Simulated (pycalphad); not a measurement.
Source of the numbers: pycalphad with the COST 507 light-alloy database (1999); pressure 1 atm. These are 1990s assessments: newer ones move some temperatures and phases. Amounts are mole fractions of atoms.

Give the equilibrium state of Mg-24.76Zn (wt.%) at 800 K.


```
T = 800.00 K, P = 101325 Pa, N = 1 mol of atoms
G = -37316 J/mol, H = 17806 J/mol, S = 68.90 J/(mol K)  (SER reference)
chemical potentials (J/mol): Mg -33843, Zn -65707
phase             fraction      x(Mg)      x(Zn)
LIQUID              0.7616     0.8608     0.1392
HCP_A3              0.2384     0.9875     0.0125
```

Give the equilibrium state of Mg-24.76Zn (wt.%) at 550 K.

hcp, fraction 0.823, with 5.3 Zn wt.%; MGZN, fraction 0.177, with 74.5 Zn wt.%.

Database names, with the compositions (at.%) that they take in these runs: MGZN: Zn 52 Mg 48. HCP_A3 is hcp.
